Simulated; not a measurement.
# Gap against volume in random alloy of the wurtzite AlN-BN line, x = 0.2222 (72 atoms)

The cell holds 72 atoms: 28 Al, 36 N and 8 B. Its edges and angles: a = 9.163 Å, b = 9.039 Å, c = 9.626 Å, α = 90.1°, β = 91.0°, γ = 119.3°. It derives from AlN (wurtzite AlN-BN) and BN, repeated 3×3×2. The starting structure: Wurtzite AlN-BN: 72 atoms, 8 of 36 Al sites given to B at random, cell and internal coordinates interpolated linearly between the end members (Vegard's rule); not relaxed, displaced by a Gaussian of 0.02 Å. Lattice constants are starting values near those of PBE.

Calculated with an electronic-structure code: Kohn-Sham DFT, PBE, PAW (set soft_2), plane waves; cutoff 420 eV, Γ point, fixed occupations. The relaxed cell was scaled evenly and the atoms were relaxed at each volume. The gap is that between the highest filled and the lowest empty Kohn-Sham level on the run's k-points.

| volume (Å³/atom) | gap (eV) |
| --- | --- |
| 8.6874 | 4.034 |
| 9.0735 | 3.584 |
| 9.3630 | ? |
| 9.6526 | 3.368 |
| 9.9422 | 3.317 |
| 10.232 | 3.206 |

**Question.** Fit a straight line in ln V to the rows given and interpolate to the withheld row.

**Working.**

A volume deformation potential makes the spacing linear in u = ln(V/V0), with V0 = 9.6526 Å³ the relaxed volume; v is the spacing.

```
u = ln(V/V0)  v (eV)
   -0.105360  4.0341
  -0.0618755  3.5837
           0  3.3682
   0.0295580  3.3167
   0.0582683   3.206
```

With n = 5: mean u = -0.0158818, mean v = 3.50174, Σ(u − ū)² = 0.017937, Σ(u − ū)(v − v̄) = -0.083862. Slope b = -0.083862 / 0.017937 = -4.6754; intercept a = v̄ − b ū = 3.4275.

At the withheld volume u = -0.03046, and v = a + b u.

Prediction at 9.3630: 3.570 eV. The run gave 3.445 eV, so the fit is high by 0.12 eV (3.6 % of the value).

The rows follow a line only loosely (correlation 0.94 in size over all rows, under the 0.97 asked here), so the slope of -4.68 eV is a mean trend and no deformation potential. Among the rows given, the largest miss of the fit is at 9.0735, by 0.13 eV (16 % of the range of the table).

Limits: The table spans 16 % in volume, wide for a linear law. Semilocal functionals tend to put gaps under measured ones. Only the Γ point is sampled. Atoms move by up to 0.6 Å in these relaxations, so the structure changes along the series. The mesh needn't hold the band edges.

Measured cost of this study's runs, whether or not they are used above (PBE, Al7B2N9, 72 atoms, k-mesh 1×1×1, cutoff 420 eV), all on 4 threads of Arm Neoverse V1, shared host:

| run | runs | wall time |
| --- | --- | --- |
| SCF and DOS | 1 | 6.3 s |
| relaxation of atoms | 5 | 21 to 41 s each |

[Logs are printed without paths, hosts, clocks, repeated set-up lines and the standing remarks that a program may print on its own settings, such as how far it seeks lower states.]

[Hosts, paths, dates, database ids (printed as entryN), source tags and the programs' standing remarks are cut or masked in the printed files.]
